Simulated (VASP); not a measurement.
## Lattice of LaBi2ClO4 across functionals and dispersion corrections

Aim: relax LaBi2ClO4 with several functionals and dispersion schemes, and compare the cells. The levels: LDA, PBEsol, r2SCAN, r2SCAN + rVV10, r2SCAN + D4 and optB86b-vdW. The start is a computed cell from the Materials Project.

Calculated with VASP 6.6.1; LDA; plane waves and PAW (La, Bi_d, Cl, O), in the first sound run; inputs show where later runs differ.

This is a report of a sequence of runs, with most program output left out.

**1. The structure**

Before any relaxation, the start is as follows. The structure is tetragonal, space group P4/mmm (No. 123). The conventional cell has a = 3.989 Å, b = 3.989 Å, c = 9.333 Å, α = 90.00°, β = 90.00°, γ = 90.00°. La has 8 O at 2.50 Å nearest. Nearest to Bi lie 4 O at 2.27 Å. Nearest to Cl lie 8 Bi at 3.50 Å. O has 2 Bi at 2.27 Å and 2 La at 2.50 Å nearest. Farther neighbours and most contacts between anions are not listed.

As a file:

```xyz
8
Lattice="3.9889 0.0000 0.0000 0.0000 3.9889 0.0000 0.0000 0.0000 9.3332" Properties=species:S:1:pos:R:3 pbc="T T T"
La    0.0000    0.0000    0.0000
Bi    1.9944    1.9944    2.5981
Bi    1.9944    1.9944    6.7350
Cl    0.0000    0.0000    4.6666
O     0.0000    1.9944    1.5088
O     0.0000    1.9944    7.8244
O     1.9944    0.0000    1.5088
O     1.9944    0.0000    7.8244
```

**2. Relaxation with LDA**

Properties are meant for the cell that this level of theory prefers, so cell and atoms are relaxed first (ISIF = 3) until forces and stress are small; EDIFFG sets the threshold. LDA, the lowest rung, knows the local density alone.

INCAR

```
SYSTEM = LaBi2ClO4
PREC = Accurate
ENCUT = 560
EDIFF = 1E-06
NELM = 100
ISMEAR = -1
SIGMA = 0.05
LREAL = .FALSE.
ALGO = Normal
GGA = CA
NBANDS = 44
LASPH = .TRUE.
LORBIT = 11
LWAVE = .FALSE.
LCHARG = .FALSE.
KPAR = 4
NCORE = 2
IBRION = 2
NSW = 60
ISIF = 3
EDIFFG = -0.01
```

POSCAR

```
LaBi2ClO4
1.0
    3.9888970000      0.0000000000      0.0000000000
    0.0000000000      3.9888970000      0.0000000000
    0.0000000000      0.0000000000      9.3331850000
La Bi Cl O
1 2 1 4
Direct
    0.0000000000      0.0000000000      0.0000000000
    0.5000000000      0.5000000000      0.2783770000
    0.5000000000      0.5000000000      0.7216230000
    0.0000000000      0.0000000000      0.5000000000
    0.0000000000      0.5000000000      0.1616560000
    0.0000000000      0.5000000000      0.8383440000
    0.5000000000      0.0000000000      0.1616560000
    0.5000000000      0.0000000000      0.8383440000
```

KPOINTS

```
Automatic mesh
0
Gamma
5 5 2
0 0 0
```

PAW data sets: La, Bi_d, Cl and O (PBE family, release 64).

On the command line:

```console
mpirun -np 8 vasp_std
```

Run time: 1.9 min. Hardware: 8 MPI ranks of Intel Xeon Platinum 8259CL at 2.50GHz (Skylake/Cascade Lake), shared host; peak memory 1.7 GiB; 15 min of CPU time.

The gap is read on the k-mesh alone, so it is an upper bound where the band edges lie off the mesh. The PAW data sets were made with PBE, though LDA sets exist; this is a small mismatch. After so large a change of volume the plane waves of the start cell no longer fit, so the final stress carries a basis-set error. The run keeps the 16 symmetry operations of its start, so it cannot find a distortion of lower symmetry.

The steps of the relaxation:

```tsv
step	energy less that of the first step (eV)	largest force (eV/Å)	pressure (GPa)	volume (Å³)
1	0.0000	0.4846	-6.74	148.50
2	0.0210	1.9046	8.09	132.35
3	-0.1909	0.5821	-0.39	140.28
4	-0.1909	0.6063	-0.27	140.12
5	-0.2141	0.2538	-0.02	138.75
6	-0.2173	0.3206	0.13	137.91
7	-0.2364	0.2661	-0.01	137.28
8	-0.2635	0.1688	-0.36	135.38
9	-0.2572	0.3555	1.28	134.11
10	-0.2652	0.0289	0.15	134.98
11	-0.2653	0.0204	-0.13	135.32
12	-0.2654	0.0100	-0.03	135.18
13	-0.2654	0.0075	-0.01	135.17
```

```tsv
conventional cell, symmetrised	before	after	change
a (Å)	3.989	3.902	-2.2 %
b (Å)	3.989	3.902	-2.2 %
c (Å)	9.333	8.879	-4.9 %
volume (Å³/atom)	18.56	16.90	-9.0 %
```

The atoms that moved most (Å, as changes of fractional coordinates times the final cell):

```tsv
atom	dx	dy	dz	length
Bi2	0.000	0.000	0.097	0.097
Bi3	0.000	0.000	-0.097	0.097
O7	0.000	0.000	0.057	0.057
O5	0.000	0.000	0.057	0.057
O6	0.000	0.000	-0.057	0.057
O8	0.000	0.000	-0.057	0.057
```

The relaxed structure:

```
La Bi Cl O
1.0
     3.90172    0.00000    0.00000
     0.00000    3.90172    0.00000
     0.00000    0.00000    8.87885
La Bi Cl O
1 2 1 4
Direct
  0.00000 0.00000 0.00000
  0.50000 0.50000 0.28935
  0.50000 0.50000 0.71065
  0.00000 0.00000 0.50000
  0.00000 0.50000 0.16809
  0.00000 0.50000 0.83191
  0.50000 0.00000 0.16809
  0.50000 0.00000 0.83191
```

A gap read on the k-mesh alone can miss the band edges.

Numbers from this step:

```yaml
electrons: 72
bands: 44
irreducible_k_points: 12
symmetry_operations: 16
free_energy_toten: -56.5509 eV
fermi_energy: 5.879 eV
pressure: -0.007609 GPa
metallic: no
valence_top_at_k: 0.4, 0, 0.5
conduction_bottom_at_k: 0, 0, 0
least_direct_gap_at_k: 0, 0, 0
scf_cycles_over_all_ionic_steps: 107
gap_on_the_k_mesh: 1.162 eV
least_direct_gap_on_the_k_mesh: 1.479 eV
```

It ends with a largest force of 0.008 eV/Å and a pressure of -0.01 GPa. The conventional cell has a = 3.902 and c = 8.879 Å.

**3. Relaxation with PBEsol**

This step: PBEsol; plane waves and PAW (La, Bi_d, Cl, O) (VASP 6.6.1).

PBEsol restores the gradient expansion of exchange and is tuned for the cells of solids.

INCAR: that of step 2 with these lines changed.

```diff
@@ -9,3 +9,3 @@
 ALGO = Normal
-GGA = CA
+GGA = PS
 NBANDS = 44
```

POSCAR is that of step 2.

KPOINTS is that of step 2.

On the command line:

```console
mpirun -np 8 vasp_std
```

Elapsed: 2.5 min, on 8 MPI ranks; peak memory 1.9 GiB; 19 min of CPU time.

The PAW data sets were made with PBE, which is usual practice but a small mismatch for other functionals.

Relaxation path:

```tsv
step	energy less that of the first step (eV)	largest force (eV/Å)	pressure (GPa)	volume (Å³)
1	0.0000	0.2848	-4.14	148.50
2	-0.0049	1.0953	4.17	138.43
3	-0.0734	0.3827	-0.20	143.24
4	-0.0838	0.1855	-0.08	142.35
5	-0.0870	0.2331	0.04	141.53
6	-0.0957	0.1914	0.07	140.99
7	-0.1107	0.0658	0.19	139.39
8	-0.1117	0.0215	0.24	138.82
9	-0.1114	0.0543	-0.40	139.64
10	-0.1120	0.0274	-0.03	139.16
11	-0.1120	0.0308	-0.03	139.15
12	-0.1120	0.0239	0.02	139.19
13	-0.1120	0.0028	0.00	139.17
```

```tsv
conventional cell, symmetrised	before	after	change
a (Å)	3.989	3.934	-1.4 %
b (Å)	3.989	3.934	-1.4 %
c (Å)	9.333	8.992	-3.7 %
volume (Å³/atom)	18.56	17.40	-6.3 %
```

The atoms that moved most (Å, as changes of fractional coordinates times the final cell):

```tsv
atom	dx	dy	dz	length
Bi2	0.000	0.000	0.079	0.079
Bi3	0.000	0.000	-0.079	0.079
O7	0.000	0.000	0.048	0.048
O5	0.000	0.000	0.048	0.048
O6	0.000	0.000	-0.048	0.048
O8	0.000	0.000	-0.048	0.048
```

Final coordinates:

```
La Bi Cl O
1.0
     3.93396    0.00000    0.00000
     0.00000    3.93396    0.00000
     0.00000    0.00000    8.99239
La Bi Cl O
1 2 1 4
Direct
  0.00000 0.00000 0.00000
  0.50000 0.50000 0.28713
  0.50000 0.50000 0.71287
  0.00000 0.00000 0.50000
  0.00000 0.50000 0.16698
  0.00000 0.50000 0.83302
  0.50000 0.00000 0.16698
  0.50000 0.00000 0.83302
```

Numbers from this step:

```
free energy (TOTEN)             : -53.1421 eV
Fermi energy                    : 5.736 eV
pressure                        : 0.004447 GPa
SCF cycles over all ionic steps : 114
gap on the k-mesh               : 1.186 eV
least direct gap on the k-mesh  : 1.484 eV
```

It ends at 17.40 Å³/atom, -6.3 % from the start, with 0.00 GPa left. The conventional cell has a = 3.934 and c = 8.992 Å.

**4. Relaxation with r2SCAN**

This step: r2SCAN; plane waves and PAW (La, Bi_d, Cl, O) (VASP 6.6.1).

r2SCAN adds the kinetic-energy density, costs more than a GGA and is run with LASPH.

INCAR: that of step 3 with these lines changed.

```diff
@@ -9,5 +9,5 @@
 ALGO = Normal
-GGA = PS
+METAGGA = R2SCAN
+LASPH = .TRUE.
 NBANDS = 44
-LASPH = .TRUE.
 LORBIT = 11
```

POSCAR is that of step 3.

KPOINTS is that of step 3.

On the command line:

```console
mpirun -np 8 vasp_std
```

It took 7.2 min on 8 MPI ranks; peak memory 2 GiB.

Step by step:

```tsv
step	energy less that of the first step (eV)	largest force (eV/Å)	pressure (GPa)	volume (Å³)
1	0.0000	0.3307	-2.60	148.50
2	0.0078	0.8127	3.02	142.12
3	-0.0306	0.1886	-0.08	145.43
4	-0.0345	0.1387	-0.06	145.07
5	-0.0416	0.0943	0.07	143.99
6	-0.0346	0.3207	0.36	141.84
7	-0.0425	0.1007	0.14	143.44
8	-0.0455	0.0401	0.06	143.35
9	-0.0469	0.0468	-0.06	143.21
10	-0.0470	0.0389	-0.04	143.23
11	-0.0474	0.0121	-0.07	143.13
12	-0.0475	0.0106	-0.09	143.10
13	-0.0475	0.0159	-0.09	143.08
14	-0.0475	0.0162	0.10	142.86
15	-0.0475	0.0041	0.03	142.99
```

```tsv
conventional cell, symmetrised	before	after	change
a (Å)	3.989	3.955	-0.8 %
b (Å)	3.989	3.955	-0.8 %
c (Å)	9.333	9.139	-2.1 %
volume (Å³/atom)	18.56	17.87	-3.7 %
```

The atoms that moved most (Å, as changes of fractional coordinates times the final cell):

```tsv
atom	dx	dy	dz	length
Bi2	0.000	0.000	0.046	0.046
Bi3	0.000	0.000	-0.046	0.046
O7	0.000	0.000	0.040	0.040
O5	0.000	0.000	0.040	0.040
O6	0.000	0.000	-0.040	0.040
O8	0.000	0.000	-0.040	0.040
```

The relaxed structure:

```xyz
8
Lattice="3.9554 0.0000 0.0000 0.0000 3.9554 0.0000 0.0000 0.0000 9.1391" Properties=species:S:1:pos:R:3 pbc="T T T"
La    0.0000    0.0000    0.0000
Bi    1.9777    1.9777    2.5905
Bi    1.9777    1.9777    6.5486
Cl    0.0000    0.0000    4.5696
O     0.0000    1.9777    1.5171
O     0.0000    1.9777    7.6221
O     1.9777    0.0000    1.5171
O     1.9777    0.0000    7.6221
```

It ends at 17.87 Å³/atom, -3.7 % from the start, with 0.03 GPa left. The conventional cell has a = 3.955 and c = 9.139 Å.

**5. Relaxation with r2SCAN + rVV10**

This step: r2SCAN with rVV10; plane waves and PAW (La, Bi_d, Cl, O) (VASP 6.6.1).

LUSE_VDW switches on a nonlocal correlation term for dispersion.

INCAR: that of step 4 with these lines changed.

```diff
@@ -10,2 +10,6 @@
 METAGGA = R2SCAN
+LUSE_VDW = .TRUE.
+IVDW_NL = 2
+BPARAM = 11.95
+CPARAM = 0.0093
 LASPH = .TRUE.
```

POSCAR is that of step 4.

KPOINTS is that of step 4.

On the command line:

```console
mpirun -np 8 vasp_std
```

Run time: 18 min. Hardware: 8 MPI ranks; peak memory 3.1 GiB; 2.4 h of CPU time.

The steps of the relaxation:

```tsv
step	energy less that of the first step (eV)	largest force (eV/Å)	pressure (GPa)	volume (Å³)
1	0.0000	0.3089	-3.61	148.50
2	0.0107	1.1028	4.11	139.68
3	-0.0550	0.3326	-0.17	144.19
4	-0.0645	0.2019	-0.06	143.46
5	-0.0742	0.2737	0.24	141.67
6	-0.0802	0.2244	0.22	141.43
7	-0.0911	0.0765	0.18	140.70
8	-0.0813	0.2121	0.18	139.25
9	-0.0926	0.0228	0.18	140.32
10	-0.0931	0.0327	-0.04	140.61
11	-0.0931	0.0366	-0.11	140.74
12	-0.0932	0.0089	-0.04	140.67
```

```tsv
conventional cell, symmetrised	before	after	change
a (Å)	3.989	3.944	-1.1 %
b (Å)	3.989	3.944	-1.1 %
c (Å)	9.333	9.045	-3.1 %
volume (Å³/atom)	18.56	17.58	-5.3 %
```

The atoms that moved most (Å, as changes of fractional coordinates times the final cell):

```tsv
atom	dx	dy	dz	length
Bi3	0.000	0.000	-0.070	0.070
Bi2	0.000	0.000	0.070	0.070
O7	0.000	0.000	0.052	0.052
O5	0.000	0.000	0.052	0.052
O6	0.000	0.000	-0.052	0.052
O8	0.000	0.000	-0.052	0.052
```

Final coordinates:

```xyz
8
Lattice="3.9437 0.0000 0.0000 0.0000 3.9437 0.0000 0.0000 0.0000 9.0449" Properties=species:S:1:pos:R:3 pbc="T T T"
La    0.0000    0.0000    0.0000
Bi    1.9718    1.9718    2.5884
Bi    1.9718    1.9718    6.4565
Cl    0.0000    0.0000    4.5224
O     0.0000    1.9718    1.5145
O     0.0000    1.9718    7.5304
O     1.9718    0.0000    1.5145
O     1.9718    0.0000    7.5304
```

It ends at 17.58 Å³/atom, -5.3 % from the start, with -0.04 GPa left. The conventional cell has a = 3.944 and c = 9.045 Å. Against plain r2SCAN, the dispersion term moves a by -0.3 % and c by -1.0 %.

**6. Relaxation with r2SCAN + D4**

This step: r2SCAN with D4; plane waves and PAW (La, Bi_d, Cl, O) (VASP 6.6.1).

A dispersion term adds the long-range attraction that semilocal functionals lack. D4 lets the coefficients depend on atomic charges too.

INCAR: that of step 5 with these lines changed.

```diff
@@ -10,6 +10,7 @@
 METAGGA = R2SCAN
-LUSE_VDW = .TRUE.
-IVDW_NL = 2
-BPARAM = 11.95
-CPARAM = 0.0093
+IVDW = 13
+VDW_S6 = 1
+VDW_S8 = 0.6018749
+VDW_A1 = 0.51559235
+VDW_A2 = 5.77342911
 LASPH = .TRUE.
```

POSCAR is that of step 5.

KPOINTS is that of step 5.

On the command line:

```console
mpirun -np 8 vasp_std
```

Wall time 6.8 min (8 MPI ranks); peak memory 2.1 GiB; 51 min of CPU time.

It ends at 17.65 Å³/atom, -4.9 % from the start, with -0.03 GPa left. The conventional cell has a = 3.945 and c = 9.073 Å. Against plain r2SCAN, the dispersion term moves a by -0.3 % and c by -0.7 %.

**7. Relaxation with optB86b-vdW**

This step: optB86b-vdW; plane waves and PAW (La, Bi_d, Cl, O) (VASP 6.6.1).

optB86b-vdW pairs nonlocal correlation with a less repulsive exchange of B86b form.

INCAR: that of step 6 with these lines changed.

```diff
@@ -9,8 +9,7 @@
 ALGO = Normal
-METAGGA = R2SCAN
-IVDW = 13
-VDW_S6 = 1
-VDW_S8 = 0.6018749
-VDW_A1 = 0.51559235
-VDW_A2 = 5.77342911
+GGA = MK
+AGGAC = 0
+LUSE_VDW = .TRUE.
+PARAM1 = 0.1234
+PARAM2 = 1
 LASPH = .TRUE.
```

POSCAR is that of step 6.

KPOINTS is that of step 6.

On the command line:

```console
mpirun -np 8 vasp_std
```

Elapsed: 11 min, on 8 MPI ranks; peak memory 3.5 GiB; 82 min of CPU time.

It ends at 17.75 Å³/atom, -4.4 % from the start, with 0.00 GPa left. The conventional cell has a = 3.961 and c = 9.050 Å.

**8. The cells as a table**

This step: relaxed cells at several levels; plane waves and PAW (VASP 6.6.1).

No new run; the numbers come from the runs before.

Lengths are those of the conventional cell; cost is the wall time of each run, as given at its step, times its ranks, without the set-up around it. Results by level, by row:

```tsv
level	volume (Å³/atom)	change from the start (%)	a (Å)	c (Å)	cost (core minutes)
LDA	16.9	-9	3.902	8.879	14.9
PBEsol	17.4	-6.3	3.934	8.992	19.7
r2SCAN	17.87	-3.7	3.955	9.139	57.3
r2SCAN + rVV10	17.58	-5.3	3.944	9.045	142
r2SCAN + D4	17.65	-4.9	3.945	9.073	54.3
optB86b-vdW	17.75	-4.4	3.961	9.05	84.1
```

**9. What came out**

```json
{
  "volume, LDA": "16.90 Å³/atom",
  "volume, PBEsol": "17.40 Å³/atom",
  "volume, r2SCAN": "17.87 Å³/atom",
  "volume, r2SCAN + rVV10": "17.58 Å³/atom",
  "volume, r2SCAN + D4": "17.65 Å³/atom",
  "volume, optB86b-vdW": "17.75 Å³/atom"
}
```

In words: For LaBi2ClO4 the levels give volumes between 16.90 Å³/atom (LDA) and 17.87 Å³/atom (r2SCAN), a spread of 5.8 %, while the cost of the finished runs spans a factor of 9.5. The costs hold the number of ionic steps as well as the price of the functional. Adding rVV10 to r2SCAN changes the volume by -1.6 % (a by -0.3 % and c by -1.0 %). Adding D4 to r2SCAN changes the volume by -1.2 % (a by -0.3 % and c by -0.7 %). Within 0.02 Å all end in space group P4/mmm; the runs can't lower the symmetry of the start. Spin-orbit coupling is left out. Each is a single relaxation on the plane waves of the start cell, so larger changes of volume carry a basis-set error that was not tested here. Zero-point and thermal expansion are not included.

[Lines on the potential files, build, host, timing and source positions are cut from VASP's logs without a mark.]

[Logs are printed without paths, hosts, clocks, repeated set-up lines and the standing remarks that a program may print on its own settings, such as how far it seeks lower states.]

[Hosts, paths, dates, database ids (printed as entryN), source tags and the programs' standing remarks are cut or masked in the printed files.]

[A measured line is paired with the nearest computed mode of its activity, which favours agreement.]

[In band tables of VASP the shares of atoms and orbitals are scaled to a sum of 1 inside the atoms' spheres.]
